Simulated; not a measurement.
# Random alloy of the zinc-blende GaP-InP line, x = 0.625 (64 atoms), relaxed: mesh and functional compared

Which bonds does the relaxation leave, and how do the Kohn-Sham gap, forces and pressure change with k-mesh and functional?

Calculated with an electronic-structure code: Kohn-Sham DFT, PBE, PAW (set soft_2), plane waves; cutoff 420 eV, Γ point, fermi-dirac smearing of 0.025 eV.

**The cell**

The cell holds 64 atoms: 12 Ga, 32 P and 20 In. Cell: a = 11.582 Å, b = 11.582 Å, c = 11.582 Å, α = 90.0°, β = 90.0°, γ = 90.0°. It derives from GaP (zinc-blende GaP-InP) and InP, repeated 2×2×2. Zinc-blende GaP-InP: 64 atoms, 20 of 32 Ga sites given to In at random, cell and internal coordinates interpolated linearly between the end members (Vegard's rule); not relaxed, displaced by a Gaussian of 0.02 Å. Lattice constants are starting values near those of PBE.

Cell and atoms were relaxed with PBE. The walk converged after 4 steps by the program's count, with a largest force component of 0.00371 eV/Å; it began at an r.m.s. force component of 0.52 eV/Å. The edges went from 11.582, 11.582, 11.582 to 11.584, 11.590, 11.584 Å, and the volume from 24.279 to 24.299 Å³ an atom (+0.1 %).

The input of the reference single point:

```yaml
crystal:
  lattice:
    - [11.58359, 0.00053, 0.00039]
    - [0.00053, 11.58969, 0.0009]
    - [0.00039, 0.0009, 11.58377]
  atoms:
    - { symbol: Ga, position: [0.99602, 0.99683, 0.99723] }
    - { symbol: P, position: [0.11552, 0.11479, 0.118] }
    - { symbol: In, position: [0.99707, 0.25188, 0.24499] }
    - { symbol: P, position: [0.12444, 0.37547, 0.37412] }
    [... 58 atom lines left out ...]
    - { symbol: In, position: [0.74836, 0.74797, 0.50056] }
    - { symbol: P, position: [0.86652, 0.87978, 0.63218] }
kpoints:
  mp_grid: { grid: [1, 1, 1] }
hamiltonian:
  xc: pbe
scf:
  occupations: { method: fermi_dirac, width: 0.025 }
output:
  forces: true
  stress: true
  populations: true
  dos:
    method: { smearing: { sigma: 0.08 } }
    de: 0.05
    projected: { site_lists: { Ga: [Ga], In: [In], P: [P] } }
  eigenvalues: true
  write_density: true
  write_potential: true
  volumetric_format: npy
```

**Bonds after relaxation**

Bonds by pair of elements; cutoffs follow the first minimum of g(r), held within bounds set by covalent radii, and pairs that aren't listed don't count as bonded:

```
pair A-B  cutoff (Å)  bonds  mean length (Å)  spread (Å)  shortest (Å)  B about A  A about B
    P-In        2.98     80             2.56       0.016          2.53        2.5          4
    P-Ga        2.88     48             2.42       0.024          2.37        1.5          4
```

How many atoms have how many bonded neighbours:

```csv
element,mean,4
Ga,4,12
In,4,20
P,4,32
```

**Levels of theory**

Single points at the relaxed geometry:

| functional | k-mesh | Kohn-Sham gap (eV) | pressure (GPa) | r.m.s. force component (eV/Å) | SCF cycles | time |
| --- | --- | --- | --- | --- | --- | --- |
| PBE | 1×1×1 | 0.654 | 0.00 | 0.001 | 8 | 29 s |
| PBE | 2×2×2 | 0.669 | -0.14 | 0.009 | 8 | 4.5 min |
| HSE06 | 1×1×1 | 1.509 | -1.88 | 0.023 | 25 | 8.7 min |
| r2SCAN | 1×1×1 | 1.088 | -1.91 | 0.012 | 9 | 71 s |
| PBEsol | 1×1×1 | 0.567 | -2.63 | 0.007 | 8 | 25 s |

The gap is that between the highest filled and lowest empty Kohn-Sham level on the run's k-points. Cutoffs: 420 eV for PBE, HSE06 and PBEsol; 500 eV for r2SCAN. Times come from shared hosts and are rough.

**Findings**

The Kohn-Sham gap is 0.65 eV with PBE on the 1×1×1 mesh and 0.67 eV on 2×2×2. On the 1×1×1 mesh HSE06 changes the gap by +0.86 eV against PBE. Carrying that shift over to the 2×2×2 mesh gives 0.67 + 0.86 = 1.52 eV, an estimate that takes the shift to be alike at all k-points. On the reference's mesh the gap changes with r2SCAN by +0.43 eV and PBEsol by -0.09 eV. Against the reference the pressure changes with HSE06 by -1.9 GPa, r2SCAN by -1.9 GPa and PBEsol by -2.6 GPa; a negative change means a smaller volume than PBE would take. The denser mesh moves the energy by -63.6 meV/atom and the pressure by -0.14 GPa, so the reference mesh, on which the relaxation ran, isn't converged.

Limits: All single points share the geometry relaxed with PBE. One random arrangement of the atoms on their sites. In some runs the program notes that it cut back its work space to fit the memory limit, the exchange threshold is loose for the stress and the SCF threshold is loose for the stress.

Wall times in the study that this comes from, which may hold more runs than are used here (In5Ga3P8, 64 atoms), all on 4 threads of Arm Neoverse V1, shared host:

| run | level | k-mesh | cutoff | wall time |
| --- | --- | --- | --- | --- |
| SCF | PBE | 1×1×1 | 420 eV | 14 s |
| cell relaxation | PBE | 1×1×1 | 420 eV | 74 s |
| SCF and DOS | PBE | 1×1×1 | 420 eV | 29 s |
| SCF and DOS | PBE | 2×2×2 | 420 eV | 4.5 min |
| SCF and DOS | HSE06 | 1×1×1 | 420 eV | 8.7 min |
| SCF and DOS | r2SCAN | 1×1×1 | 500 eV | 71 s |
| SCF and DOS | PBEsol | 1×1×1 | 420 eV | 25 s |

[Logs are printed without paths, hosts, clocks, repeated set-up lines and the standing remarks that a program may print on its own settings, such as how far it seeks lower states.]

[Hosts, paths, dates, database ids (printed as entryN), source tags and the programs' standing remarks are cut or masked in the printed files.]
